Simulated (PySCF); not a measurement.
Gas-phase reaction: GeO + H2O + H2O2 ⇌ Ge(OH)4

Method: PySCF energies (xtb for GFN2) plus ideal-gas RRHO corrections (1 bar). S°(298 K) at PBE0/def2-TZVP differs from the NASA 1993 table for H2O2 (-8 J/mol/K); whether the harmonic model or the table's entry is off was not settled. † marks an energy on the PBE0/def2-TZVP geometry and frequencies; other levels use their own. CCSD(T) freezes the core. All species are closed-shell singlets. B3LYP is the form with VWN-RPA correlation. Ge: all electrons, no relativistic terms. No R ln 2 is added for the mirror-image form of H2O2. Ge(OH)4: computed as isolated molecules; such fragments, hydroxides, amides, oligomers or adducts are transient or little studied in the gas. CCSD(T) isn't extrapolated to the basis-set limit; its ΔH°(298 K) is -579.9 kJ in def2-SVP and -618.8 kJ in def2-TZVPP. The harmonic model lacks anharmonicity and excited electronic states, which grow with temperature; levels with a mode under 35 cm⁻¹ are left out. Internal rotation in H2O2, Ge(OH)4 is treated as a harmonic vibration of one conformer, which makes the entropy rough. Warning, large T1 diagnostic: GeO (CCSD(T)/def2-TZVPP†). Warning, point group unlike the PBE0 one: H2O2 (GFN2-xTB).

ΔH° and ΔS° at 298 K: B3LYP/def2-TZVP† -561 kJ, -287 J/K; BLYP/def2-TZVP† -501 kJ, -287 J/K; CCSD(T)/def2-TZVPP† -619 kJ, -287 J/K; GFN2-xTB -415 kJ, -282 J/K; HF/def2-TZVP† -677 kJ, -287 J/K.

With the heat capacities included, give log10 K (1 bar) at 500, 800, 1000, 1600, 1800 K from B3LYP/def2-TZVP†, BLYP/def2-TZVP†, CCSD(T)/def2-TZVPP†, GFN2-xTB, HF/def2-TZVP†.


| T (K) | B3LYP/def2-TZVP† | BLYP/def2-TZVP† | CCSD(T)/def2-TZVPP† | GFN2-xTB | HF/def2-TZVP† |
|---|---|---|---|---|---|
| 500 | 43.7 | 37.4 | 49.8 | 28.8 | 55.9 |
| 800 | 22.1 | 18.2 | 25.9 | 12.9 | 29.7 |
| 1000 | 15.0 | 11.8 | 18.0 | 7.8 | 21.1 |
| 1600 | 4.6 | 2.6 | 6.4 | 0.2 | 8.3 |
| 1800 | 2.7 | 0.9 | 4.3 | -1.1 | 6.0 |
